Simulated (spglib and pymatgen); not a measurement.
The cell below is in an arbitrary setting: basis, origin, orientation and order of atoms are not standard.

```
CELL_PARAMETERS angstrom
      2.74813     0.75857     8.19265
      6.93307    -0.33736     6.89034
      1.53180     3.93207     1.61345
ATOMIC_POSITIONS crystal
  Co 0.59732 0.71981 0.87088
  In 0.59732 0.21981 0.87088
  In 0.79063 0.71981 0.17757
  In 0.90401 0.21981 0.06419
  In 0.40401 0.71981 0.56419
  In 0.29063 0.21981 0.67757
  Y  0.09732 0.71981 0.37088
```

Q: Reduce this cell to its standard setting and name the space group.

A: Tetragonal, point group 4/mmm, Pearson symbol tP7; the primitive cell holds 7 atoms. Sites, in one of the equivalent choices of origin:

Space group P4/mmm (No. 123); a = 4.518 Å, b = 4.518 Å, c = 7.405 Å, α = 90.00°, β = 90.00°, γ = 90.00°

```json
[
 {"atom": "Y", "site": "1a", "symmetry": "4/mmm", "x": "0.0000", "y": "0.0000", "z": "0.0000"},
 {"atom": "In", "site": "1c", "symmetry": "4/mmm", "x": "0.5000", "y": "0.5000", "z": "0.0000"},
 {"atom": "In", "site": "4i", "symmetry": "2mm.", "x": "0.0000", "y": "0.5000", "z": "0.3067"},
 {"atom": "Co", "site": "1b", "symmetry": "4/mmm", "x": "0.0000", "y": "0.0000", "z": "0.5000"}
]
```

The structure is the DFT-relaxed one (GGA, GGA+U or r2SCAN) of Materials Project entry mp-1078010. By spglib and pymatgen, symprec 0.01 Å.
